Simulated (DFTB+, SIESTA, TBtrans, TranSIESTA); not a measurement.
# benzenediselenolate between two Al chains (relaxed at zero bias, lead layers held): electron transport, part 4 of 6

Which level of theory is enough for the transmission of benzenediselenolate between two Al chains (relaxed at zero bias, lead layers held)? The current runs along the third cell vector; the first and last atoms are layers of the leads.

SIESTA 5.4.2, TranSIESTA 5.4.2, TBtrans 5.4.2, DFTB+ 25.1 and DFTB+ 25.1, with a numpy script; PBE, numerical atomic orbitals (DZP), PseudoDojo norm-conserving files converted to PSML; other levels are named step by step (the session's first sound run).

So far, conductance (G₀): step 5 (T(E) at 0 V, case PBE, DZP) 0.0112. Also open channels of the lead: step 5 2.00.

## 7. Transmission and current under bias, bias 0.25 V

This step: PBE, numerical atomic orbitals (DZP), PseudoDojo norm-conserving files converted to PSML; open system by non-equilibrium Green functions (TBtrans 5.4.2).

The transmission is formed anew from the Hamiltonian under bias, and the current is its integral weighted by the difference of the leads' Fermi functions.

TBT.fdf

```
TS.Voltage 0.25 eV
%block TBT.k
  1 0 0 0.0
  0 1 0 0.0
  0 0 1 0.0
%endblock TBT.k
%block TBT.Contour.line
  from -2.0125 eV to 2.0125 eV
  delta 0.025 eV
  method mid-rule
%endblock TBT.Contour.line
TBT.T.Bulk true
TBT.DOS.Gf true
TBT.T.Eig 3
TBT.Elecs.Eta 0.0001 eV
TBT.DOS.A true
TBT.Current.Orb true
%include DEV.fdf
```

Run with:

```
$ OMP_NUM_THREADS=1 mpirun -n 2 tbtrans TBT.fdf > dzp.tbt0.25.out
```

What it wrote:

```text
[set-up: chosen lines alone; mixer, timer, moment and ruler lines and repeats of a warning are left out throughout]
                           *  WELCOME TO TBtrans  *
reinit: Reading from file TBT.fdf
reinit: System Label: DEV
tbt: Number of transport k-points = 1
tbt: Electronic temperature (reference)             =  300.0000 K
tbt: Voltage                                        =    0.2500 Volts
tbt:           >> Electrodes <<
tbt: >> Left
tbt:   Chemical shift                               =    0.125000 eV
tbt:   Electronic temperature                       =  300.000000 K
tbt:   Electrode self-energy imaginary Eta          =  0.1000E-03 eV
tbt: >> Right
tbt:   Chemical shift                               =   -0.125000 eV
tbt:   Electronic temperature                       =  300.000000 K
tbt:   Electrode self-energy imaginary Eta          =  0.1000E-03 eV
ts:              >> TBtrans contour <<
 Left principal cell is perfect!
 Right principal cell is perfect!
Region (16): [A]-device
  [ 5 -- 20 ]
  [ 1 -- 4 ]
  [ 5 -- 8 ]
  [ 21 -- 24 ]
  [ 17 -- 20 ]
Region (4): [TRI] device region
tbt: [memory] sum of electrode and sparse: 1.814 MB
tbt: Estimated file size of DEV.TBT.nc: 16.512 MB
[...]
Currents (ensure entire Fermi function window):
Left -> Right, V [V] / I [A]: 0.250000     V / 0.837713E-07 A
Left -> Right, V [V] / P [W]: 0.250000     V / -.113917E-07 W
```

Wall time 2.2 s (2 MPI ranks of Intel Xeon 6975P-C (Granite Rapids), shared host); peak memory 0.22 GiB.

Numbers from this step:

```
transmission at the Fermi level : 0.009400
current                         : 1.68e-7 A, both spins
```

One spin; bias 0.25 V; set to 0 where a lead has no channel. Transmission against energy, zero at the mean Fermi level:

```csv
energy (eV),transmission
-2.000,0.710
-1.800,0.863
-1.625,0.993
-1.600,0.983
-1.400,0.253
-1.200,0
-1.000,0
-0.800,0
-0.600,0
-0.400,0
-0.200,0.00657
0.000,0.00940
0.200,0.00421
0.400,0.00155
0.600,9.0e-4
0.800,8.7e-4
1.000,0.00104
1.200,0.00157
1.400,0.00280
1.600,0.00565
1.800,0.0118
2.000,0.0243
```

The current is 0.168 μA for both spins, so I/V is 0.00865 G0. TBtrans prints one spin, half of that. By hand: Landauer's sum over the window from -0.125 to 0.125 eV: T at five even points is 0.00953, 0.0101, 0.00940, 0.00788, 0.00611, Simpson's rule gives a mean of 0.00886, and I ≈ 77.48 µS × 0.00886 × 0.25 V = 0.172 μA, with sharp Fermi edges.

## 8. The open system under bias, bias 0.5 V

This step: PBE, numerical atomic orbitals (DZP), PseudoDojo norm-conserving files converted to PSML; open system by non-equilibrium Green functions (TranSIESTA 5.4.2).

The bias moves on to 0.5 V from the last converged density.

DEV.fdf

```
SystemLabel DEV
NumberOfAtoms 24
NumberOfSpecies 4
%block ChemicalSpeciesLabel
  1 13 Al
  2 34 Se
  3 6 C
  4 1 H
%endblock ChemicalSpeciesLabel
LatticeConstant 1.0 Ang
%block LatticeVectors
  10.803008 0.000000 0.000000
  0.000000 10.398090 0.000000
  0.000000 0.000000 35.668395
%endblock LatticeVectors
AtomicCoordinatesFormat Ang
%block AtomicCoordinatesAndAtomicSpecies
  5.401504 5.199045 1.200000 1
  5.401504 5.199045 3.600000 1
  5.401504 5.199045 6.000000 1
  5.401504 5.199045 8.400000 1
  5.401506 4.181615 10.809869 1
  5.401503 5.207523 13.281267 1
  5.401512 3.104531 14.465996 2
  5.401458 3.368172 16.415193 3
  3.215464 3.334479 16.575454 4
  7.587498 3.334483 16.575491 4
  4.177584 3.365939 17.127374 3
  6.625537 3.365939 17.127288 3
  4.177544 3.365940 18.541016 3
  6.625522 3.365938 18.541122 3
  3.215470 3.334481 19.092931 4
  7.587496 3.334486 19.092912 4
  5.401480 3.368173 19.253209 3
  5.401502 3.104547 21.202399 2
  5.401507 5.207498 22.387151 1
  5.401501 4.181634 24.858544 1
  5.401504 5.199045 27.268395 1
  5.401504 5.199045 29.668395 1
  5.401504 5.199045 32.068395 1
  5.401504 5.199045 34.468395 1
%endblock AtomicCoordinatesAndAtomicSpecies
XC.Functional GGA
XC.Authors PBE
PAO.BasisSize DZP
PAO.EnergyShift 0.01 Ry
PAO.SplitNorm 0.15
Mesh.Cutoff 250 Ry
ElectronicTemperature 300 K
Spin non-polarized
MaxSCFIterations 120
SCF.MustConverge true
SCF.DM.Tolerance 0.002
SCF.H.Tolerance 0.03 eV
TS.SCF.DM.Tolerance 0.0001
TS.SCF.H.Tolerance 3.675e-04 Ry
SCF.Mixer.Method Pulay
SCF.Mixer.Weight 0.1
SCF.Mixer.History 4
WriteMullikenPop 1
%block kgrid.MonkhorstPack
  1 0 0 0.0
  0 1 0 0.0
  0 0 5 0.0
%endblock kgrid.MonkhorstPack
%block TS.Elecs
  Left
  Right
%endblock TS.Elecs
%block TS.Elec.Left
  HS ELEC.TSHS
  DM-init bulk
  chemical-potential Left
  semi-inf-direction -A3
  electrode-position 1
  bulk true
  Eta 0.0001 eV
  Out-of-core true
  tbt.Out-of-core false
%endblock TS.Elec.Left
%block TS.Elec.Right
  HS ELEC.TSHS
  DM-init bulk
  chemical-potential Right
  semi-inf-direction +A3
  electrode-position end -1
  bulk true
  Eta 0.0001 eV
  Out-of-core true
  tbt.Out-of-core false
%endblock TS.Elec.Right
%block TS.ChemPots
  Left
  Right
%endblock TS.ChemPots
%block TS.ChemPot.Left
  mu V/2
  contour.eq
    begin
      C-Left
      T-Left
    end
%endblock TS.ChemPot.Left
%block TS.Contour.C-Left
  part circle
  from -70.0 eV + V/2 to -10 kT + V/2
  points 40
  method g-legendre
%endblock TS.Contour.C-Left
%block TS.Contour.T-Left
  part tail
  from prev to inf
  points 10
  method g-fermi
%endblock TS.Contour.T-Left
%block TS.ChemPot.Right
  mu -V/2
  contour.eq
    begin
      C-Right
      T-Right
    end
%endblock TS.ChemPot.Right
%block TS.Contour.C-Right
  part circle
  from -70.0 eV - V/2 to -10 kT - V/2
  points 40
  method g-legendre
%endblock TS.Contour.C-Right
%block TS.Contour.T-Right
  part tail
  from prev to inf
  points 10
  method g-fermi
%endblock TS.Contour.T-Right
TS.Elecs.Neglect.Principal true
TS.Contours.Eq.Pole 2.5 eV
%block TS.Contours.nEq
  neq
%endblock TS.Contours.nEq
%block TS.Contour.nEq.neq
  part line
  from -|V|/2 - 5 kT to |V|/2 + 5 kT
  delta 0.02 eV
  method mid-rule
%endblock TS.Contour.nEq.neq
SaveElectrostaticPotential true
DM.UseSaveDM true
SolutionMethod transiesta
TS.Voltage 0.5 eV
TS.SCF.dQ.Converge false
TS.Contours.nEq.Eta 0.005 eV
```

Run with:

```
$ OMP_NUM_THREADS=1 mpirun -n 2 siesta DEV.fdf > dzp.scf0.5.out
```

What it wrote:

```text
[...]
initatomlists: Number of atoms, orbitals, and projectors:     24   290   320
siesta: k-grid: Number of k-points = 3
ts: Voltage                                         =    0.5000 Volts
Attempting to read DM, EDM from TSDE file... Succeeded...
InitMesh: MESH = 108 x 100 x 360 = 3888000
[...]
iscf     Eharris(eV)        E_KS(eV)     FreeEng(eV)     dDmax    Ef(eV) dHmax(eV)
[...]
ts-scf:    9    -8613.332864    -8613.332883    -8613.332883  0.000176 -3.910675  0.003599
ts-q:    71.357    10.712     0.911    10.712     0.897 -0.122E+00
[...]
ts-q:    71.357    10.712     0.911    10.712     0.897 -0.122E+00
ts-scf:   12    -8613.332102    -8613.332686    -8613.332686  0.000026 -3.910675  0.001028
[...]
SCF Convergence by DM+H criterion
max |DM_out - DM_in|         :     0.0000256644
max |H_out - H_in|      (eV) :     0.0010283858
     Q(TS) - Q(dev)          :    -0.1223190725
SCF cycle converged after 12 iterations
Total charge                  [Q]  :     95.87768
Excess charge                [dQ]  : -1.22319E-01
siesta:         Total =   -8367.997290
siesta:         Fermi =      -3.910675
dhscf: Vacuum level (max, mean) =    0.540221   -0.127578 eV
Job completed
```

Wall time 41 s (2 MPI ranks); peak memory 1 GiB.

Electrostatic, mean over the points within 1.5 Å of the atoms' projections. Potential energy less that at 0 V, bias 0.5 V against z:

```csv
z (Å),"potential energy less that at 0 V, bias 0.5 V (eV)"
0,0.250
1,0.248
2,0.246
3,0.244
4,0.243
5,0.242
6,0.241
7,0.242
8,0.245
9,0.248
10,0.244
11,0.235
12,0.221
13,0.200
14,0.186
15,0.149
16,0.0768
17,0.0286
18,-0.00734
19,-0.0397
20,-0.105
21,-0.170
22,-0.190
23,-0.209
24,-0.227
25,-0.238
26,-0.246
27,-0.248
28,-0.245
29,-0.243
30,-0.242
31,-0.243
32,-0.245
33,-0.246
34,-0.248
35,-0.250
```

The open region is not held to a fixed charge; it ends 0.12 electron under neutrality, which is much: levels can be shifted.

## 9. Transmission and current under bias, bias 0.5 V

This step: PBE, numerical atomic orbitals (DZP), PseudoDojo norm-conserving files converted to PSML; open system by non-equilibrium Green functions (TBtrans 5.4.2).

Changes to TBT.fdf since step 7:

```diff
@@ -1,2 +1,2 @@
-TS.Voltage 0.25 eV
+TS.Voltage 0.5 eV
 %block TBT.k
```

Run with:

```
$ OMP_NUM_THREADS=1 mpirun -n 2 tbtrans TBT.fdf > dzp.tbt0.5.out
```

What it wrote:

```text
[set-up: chosen lines alone; mixer, timer, moment and ruler lines and repeats of a warning are left out throughout]
                           *  WELCOME TO TBtrans  *
reinit: Reading from file TBT.fdf
reinit: System Label: DEV
tbt: Number of transport k-points = 1
tbt: Electronic temperature (reference)             =  300.0000 K
tbt: Voltage                                        =    0.5000 Volts
tbt:           >> Electrodes <<
tbt: >> Left
tbt:   Chemical shift                               =    0.250000 eV
tbt:   Electronic temperature                       =  300.000000 K
[...]
tbt:   Electronic temperature                       =  300.000000 K
tbt:   Electrode self-energy imaginary Eta          =  0.1000E-03 eV
ts:              >> TBtrans contour <<
 Left principal cell is perfect!
 Right principal cell is perfect!
Region (16): [A]-device
  [ 5 -- 20 ]
  [ 1 -- 4 ]
  [ 5 -- 8 ]
  [ 21 -- 24 ]
  [ 17 -- 20 ]
Region (4): [TRI] device region
tbt: [memory] sum of electrode and sparse: 1.814 MB
tbt: Estimated file size of DEV.TBT.nc: 16.512 MB
[...]
Currents (ensure entire Fermi function window):
Left -> Right, V [V] / I [A]: 0.500000     V / 0.617416E-07 A
Left -> Right, V [V] / P [W]: 0.500000     V / -.118586E-07 W
```

Run time: 2.2 s. Hardware: 2 MPI ranks; peak memory 0.23 GiB.

Numbers from this step:

| Quantity | Value |
| --- | --- |
| transmission at the Fermi level | 0.005189 |
| current | 1.23e-7 A, both spins |

One spin; bias 0.5 V; set to 0 where a lead has no channel. The transmission by energy, zero at the mean Fermi level:

```csv
energy (eV),transmission
-2.000,0.734
-1.900,0.806
-1.800,0.916
-1.700,0.993
-1.600,0.839
-1.500,0
-1.400,0
-1.300,0
-1.200,0
-1.100,0
-1.000,0
-0.900,0
-0.800,0
-0.700,0
-0.600,0
-0.500,0
-0.400,0
-0.300,0
-0.200,0
-0.100,0.00335
0.000,0.00519
0.100,0.00469
0.200,0.00351
0.300,0.00237
0.400,0.00158
0.500,0.00114
0.600,9.3e-4
0.700,1.0e-3
0.800,0.00105
0.900,0.00109
1.000,0.00115
1.100,0.00124
1.200,0.00152
1.300,0.00198
1.400,0.00268
1.500,0.00373
1.600,0.00530
1.700,0.00763
1.800,0.0110
1.900,0.0160
2.000,0.0233
```

The current is 0.123 μA for both spins, so I/V is 0.00319 G0. TBtrans prints one spin, half of that.

## 10. Current against voltage

This step: PBE, numerical atomic orbitals (DZP), PseudoDojo norm-conserving files converted to PSML; open system by non-equilibrium Green functions (SIESTA post-processed).

The currents of all voltages are gathered, beside the estimate that a fixed zero-bias T(E) would give.

The current through one cell, both spins by bias:

```csv
bias (V),self-consistent (nA),from the zero-bias transmission (nA)
0.000,0,0
0.250,168,206
0.500,123,353
```

## 11. Self-consistent junction, 0 V, case basis SZ

This step: PBE, numerical atomic orbitals (SZ), PseudoDojo norm-conserving files converted to PSML; open system by non-equilibrium Green functions (TranSIESTA 5.4.2).

Changed here: basis SZ. A smaller basis is cheaper as a rule and a larger one more complete; the conductance shows what that is worth. The electrode was run again at this level first.

Changes to DEV.fdf since step 8:

```diff
@@ -44,3 +44,3 @@
 XC.Authors PBE
-PAO.BasisSize DZP
+PAO.BasisSize SZ
 PAO.EnergyShift 0.01 Ry
@@ -50,3 +50,3 @@
 Spin non-polarized
-MaxSCFIterations 120
+MaxSCFIterations 200
 SCF.MustConverge true
@@ -55,6 +55,6 @@
 TS.SCF.DM.Tolerance 0.0001
-TS.SCF.H.Tolerance 3.675e-04 Ry
+TS.SCF.H.Tolerance 2.205e-04 Ry
 SCF.Mixer.Method Pulay
 SCF.Mixer.Weight 0.1
-SCF.Mixer.History 4
+SCF.Mixer.History 10
 WriteMullikenPop 1
@@ -149,3 +149,3 @@
 SolutionMethod transiesta
-TS.Voltage 0.5 eV
+TS.Voltage 0 eV
 TS.SCF.dQ.Converge false
```

Run with:

```
$ OMP_NUM_THREADS=1 mpirun -n 2 siesta DEV.fdf > szp.scf0.out
```

What it wrote:

```text
[...]
initatomlists: Number of atoms, orbitals, and projectors:     24    94   320
siesta: k-grid: Number of k-points = 3
ts: Voltage                                         =    0.0000 Volts
Attempting to read DM, EDM from TSDE file... Failed...
Attempting to read DM from file... Failed...
InitMesh: MESH = 108 x 100 x 360 = 3888000
[...]
iscf     Eharris(eV)        E_KS(eV)     FreeEng(eV)     dDmax    Ef(eV) dHmax(eV)
[...]
ts-scf:   14    -8579.785372    -8579.749136    -8579.749136  0.001101 -4.495626  0.003462
[...]
ts-q:    71.206    10.860     0.852    10.860     0.852 -0.230E+00
ts-scf:   17    -8579.744443    -8579.744923    -8579.744923  0.000014 -4.495626  0.000026
[...]
SCF Convergence by DM+H criterion
max |DM_out - DM_in|         :     0.0000140259
max |H_out - H_in|      (eV) :     0.0000257235
     Q(TS) - Q(dev)          :    -0.2304548489
SCF cycle converged after 17 iterations
Total charge                  [Q]  :     95.76955
Excess charge                [dQ]  : -2.30455E-01
siesta:         Total =   -8351.225840
siesta:         Fermi =      -4.495626
dhscf: Vacuum level (max, mean) =    0.771986   -0.091473 eV
Job completed
```

It took 45 s on 2 MPI ranks; peak memory 0.84 GiB.

Numbers from this step:

* orbitals: 94
* excess charge of the open region: -0.23 e

The open region is not held to a fixed charge; it ends 0.23 electron under neutrality, which is much: levels can be shifted. The largest force on an atom between the electrode layers and over 3 Å from them is 2.8 eV/Å.

## 12. T(E) at 0 V, case basis SZ

This step: PBE, numerical atomic orbitals (SZ), PseudoDojo norm-conserving files converted to PSML; open system by non-equilibrium Green functions (TBtrans 5.4.2).

Changes to TBT.fdf since step 9:

```diff
@@ -1,2 +1,2 @@
-TS.Voltage 0.5 eV
+TS.Voltage 0 eV
 %block TBT.k
```

Run with:

```
$ OMP_NUM_THREADS=1 mpirun -n 2 tbtrans TBT.fdf > szp.tbt0.out
```

What it wrote:

```text
[set-up: chosen lines alone; mixer, timer, moment and ruler lines and repeats of a warning are left out throughout]
                           *  WELCOME TO TBtrans  *
reinit: Reading from file TBT.fdf
reinit: System Label: DEV
tbt: Number of transport k-points = 1
tbt: Electronic temperature (reference)             =  300.0000 K
tbt: No applied bias
tbt:           >> Electrodes <<
tbt: >> Left
tbt:   Chemical shift                               =    0.000000 eV
tbt:   Electronic temperature                       =  300.000000 K
[...]
tbt:   Electronic temperature                       =  300.000000 K
tbt:   Electrode self-energy imaginary Eta          =  0.1000E-03 eV
ts:              >> TBtrans contour <<
 Left principal cell is perfect!
 Right principal cell is perfect!
Region (16): [A]-device
  [ 5 -- 20 ]
  [ 1 -- 4 ]
  [ 5 -- 8 ]
  [ 21 -- 24 ]
  [ 17 -- 20 ]
Region (3): [TRI] device region
tbt: [memory] sum of electrode and sparse: 193.297 kB
tbt: Estimated file size of DEV.TBT.nc: 1.810 MB
[...]
Currents (ensure entire Fermi function window):
Left -> Right, V [V] / I [A]:  0.00000     V /  0.00000     A
Left -> Right, V [V] / P [W]:  0.00000     V /  0.00000     W
```

Wall time 0.93 s (2 MPI ranks); peak memory 0.23 GiB.

One spin; set to 0 where a lead has no channel. The transmission by energy, zero at the Fermi level:

```csv
energy (eV),transmission
-2.000,0.534
-1.900,0.665
-1.800,0.827
-1.700,0.960
-1.600,1.000
-1.500,0.994
-1.400,0
-1.300,0
-1.200,0
-1.100,0
-1.000,0
-0.900,0
-0.800,0
-0.700,0
-0.600,0
-0.500,0
-0.400,6.2e-4
-0.300,0.00838
-0.200,0.0164
-0.100,0.0234
0.000,0.0258
0.100,0.0221
0.200,0.0156
0.300,0.00995
0.400,0.00629
0.500,0.00417
0.600,0.00300
0.700,0.00238
0.800,0.00208
0.900,0.00199
1.000,0.00204
1.100,0.00263
1.200,0.00343
1.300,0.00478
1.400,0.00721
1.500,0.0119
1.600,0.0222
1.700,0.0506
1.800,0.230
1.850,0.943
1.900,0.438
2.000,0.297
```

The conductance is 0.0251 G0, 2.2 times that of the case PBE, DZP. The largest eigenchannels at the Fermi level pass 0.025 and 5.2e-4. By hand: Mott's formula S = −(π²k²T/3e) d ln T/dE has the factor 7.33 µV/K × eV at 300 K; T(−0.05 eV) = 0.02541 and T(+0.05 eV) = 0.02458 give a slope of -0.334 per eV and S ≈ 2.45 µV/K, against 2.06 from the full integral.

(Continued in part 5 of 6.)

[Logs are printed without paths, hosts, clocks, repeated set-up lines and the standing remarks that a program may print on its own settings, such as how far it seeks lower states.]

[Hosts, paths, dates, database ids (printed as entryN), source tags and the programs' standing remarks are cut or masked in the printed files.]

[The hand estimate by Mott's formula is printed only where it lies within 25 % of the full integral.]
